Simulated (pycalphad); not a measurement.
An equivalent pycalphad script:

```python
from pycalphad import Database, equilibrium, calculate, variables as v
import numpy as np
db = Database('COST507.tdb')
comps = ['SN', 'AL', 'VA']
phases = ['BCT_A5', 'FCC_A1', 'LIQUID']
eq = equilibrium(db, comps, phases, {v.X('AL'): 0.058, v.T: np.arange(650, 299, -10), v.P: 101325, v.N: 1}, output=['HM', 'SM'])
```

Computed with pycalphad from the COST 507 light-alloy database (1999), at 1 atm. The data set is of 1999 and partly superseded. Phase fractions are per mole of atoms.

Results at three of the temperatures:

```
T = 400.00 K, P = 101325 Pa, N = 1 mol of atoms
G = -20378 J/mol, H = 2873 J/mol, S = 58.13 J/(mol K)  (SER reference)
chemical potentials (J/mol): Sn -20911, Al -11710
phase             fraction      x(Sn)      x(Al)
BCT_A5              0.9441     0.9978     0.0022
FCC_A1              0.0559   1.76e-06     1.0000
```

```
T = 390.00 K, P = 101325 Pa, N = 1 mol of atoms
G = -19800 J/mol, H = 2579 J/mol, S = 57.38 J/(mol K)  (SER reference)
chemical potentials (J/mol): Sn -20320, Al -11356
phase             fraction      x(Sn)      x(Al)
BCT_A5              0.9437     0.9982     0.0018
FCC_A1              0.0563   1.19e-06     1.0000
```

```
T = 300.00 K, P = 101325 Pa, N = 1 mol of atoms
G = -14956 J/mol, H = 54 J/mol, S = 50.03 J/(mol K)  (SER reference)
chemical potentials (J/mol): Sn -15355, Al -8490
phase             fraction      x(Sn)      x(Al)
BCT_A5              0.9422     0.9998   0.000191
FCC_A1              0.0578   1.08e-08     1.0000
```

Changes of the phase set, refined by bisection:

| T (K) | phases above | phases below |
|---|---|---|
| 598.2 | LIQUID | FCC_A1 + LIQUID |
| 502.4 | FCC_A1 + LIQUID | BCT_A5 + FCC_A1 |

FCC_A1 is fcc; BCT_A5 is bct (Sn).
